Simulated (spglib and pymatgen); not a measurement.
## Y₂CI₂ in P-3m1

Space group P-3m1 (No. 164); a = 3.8782 Å, b = 3.8782 Å, c = 11.0694 Å, α = 90.00°, β = 90.00°, γ = 120.00°

```tsv
atom	site	symmetry	x	y	z
Y	2d	3m.	0.3333	0.6667	0.1183
C	1a	-3m.	0.0000	0.0000	0.0000
I	2d	3m.	0.6667	0.3333	0.3130
```

Question: Expand the sites to the full conventional cell.

Answer: 5 atoms, in fractional coordinates:

```json
[
 {"atom": "Y", "x": "0.3333", "y": "0.6667", "z": "0.1183"},
 {"atom": "Y", "x": "0.6667", "y": "0.3333", "z": "0.8817"},
 {"atom": "C", "x": "0.0000", "y": "0.0000", "z": "0.0000"},
 {"atom": "I", "x": "0.3333", "y": "0.6667", "z": "0.6870"},
 {"atom": "I", "x": "0.6667", "y": "0.3333", "z": "0.3130"}
]
```

Structure: Materials Project mp-1206803, relaxed with DFT. Worked out with spglib and pymatgen to 0.01 Å.
